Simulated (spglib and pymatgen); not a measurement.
## LaCrS$_{3}$: a form to analyse

This cell was written in a non-standard basis with a shifted origin.

```
LaCrS3
1.0
   -1.58106     2.90467    -1.90667
    3.64885     5.12538     4.78242
   15.56510     2.48457    -1.47914
Cr La S
4 4 12
Direct
  0.34932   0.42377   0.34479
  0.34932   0.10329   0.84479
  0.95448   0.99813   0.44995
  0.95448   0.31861   0.94995
  0.57352   0.62630   0.06899
  0.73028   0.79560   0.72575
  0.57352   0.45236   0.56899
  0.73028   0.96954   0.22575
  0.50690   0.09327   0.00237
  0.39629   0.55251   0.89176
  0.18981   0.72657   0.18528
  0.11399   0.69533   0.60946
  0.90751   0.54129   0.40298
  0.39629   0.88061   0.39176
  0.11399   0.30239   0.10946
  0.50690   0.11863   0.50237
  0.79690   0.32863   0.79237
  0.90751   0.86939   0.90298
  0.18981   0.11951   0.68528
  0.79690   0.30327   0.29237
```

Q: Reduce this cell to its standard setting and name the space group.

A: Orthorhombic, point group mmm, Pearson symbol oP20; the primitive cell holds 20 atoms. Sites, in one of the equivalent choices of origin:

Space group Pnma (No. 62); a = 7.9029 Å, b = 3.8174 Å, c = 13.1760 Å, α = 90.00°, β = 90.00°, γ = 90.00°

| atom | site | symmetry | x | y | z |
|---|---|---|---|---|---|
| La | 4c | .m. | 0.0870 | 0.2500 | 0.1716 |
| Cr | 4c | .m. | 0.1602 | 0.7500 | 0.4474 |
| S | 4c | .m. | 0.4873 | 0.2500 | 0.1050 |
| S | 4c | .m. | 0.1641 | 0.7500 | 0.0056 |
| S | 4c | .m. | 0.1965 | 0.2500 | 0.7879 |

Coordinates from mp-10328 of the Materials Project (computed, not measured). (spglib and pymatgen; tolerance 0.01 Å.)
